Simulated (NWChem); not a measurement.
|  | SMILES | formula | geometry optimised at |
|---|---|---|---|
| A | [SiH2]1N=COC1 | C2H5NOSi | B3LYP/6-31G* (spherical d) |
| B | Cl[SiH2]C(F)=C | C2H4ClFSi | PBE0/def2-SVP |
| C | C=C[SiH](F)Cl | C2H4ClFSi | PBE0/def2-SVP |
| D | O[SiH2]CC#N | C2H5NOSi | B3LYP/6-31G* (spherical d) |

Task: Rank by dipole moment, lowest first, as NWChem gives it at PBE/def2-TZVP. Flexible species stand in one conformer each, which need not be the lowest.

Result: B (0.30 D), A (1.81 D), C (2.33 D), D (4.57 D)
